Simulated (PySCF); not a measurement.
ReO₃Cl, SMILES [O]=[Re](=[O])(=[O])[Cl], multiplicity 1.

Geometry optimised at PBE-D3(BJ)/def2-SVP. The spin state was assumed, not searched. The isomer is the one that the SMILES or the coordinates give; other isomers of the formula were not compared. The def2 effective core potentials stand for the cores of Re; spin–orbit coupling is left out.

Calculation: PBE-D3(BJ)/def2-SVP (PySCF).

Frequencies are harmonic and unscaled.

Modes within 1.5 cm⁻¹ of each other (mostly degenerate sets) share a row, with their intensities summed.

| mode | ν (cm⁻¹) | IR (km/mol) | moving atoms (share of kinetic energy) |
|---|---|---|---|
| 1–2 | 177 | 5.0 | O 62 %, Cl 26 %, Re 12 % |
| 3 | 290 | 1.4 | O 77 %, Cl 18 % |
| 4–5 | 336 | 3.4 | O 95 % |
| 6 | 421 | 39.3 | Cl 69 %, Re 23 %, O 8 % |
| 7–8 | 972 | 223.4 | O 89 %, Re 11 % |
| 9 | 998 | 28.8 | O 97 % |
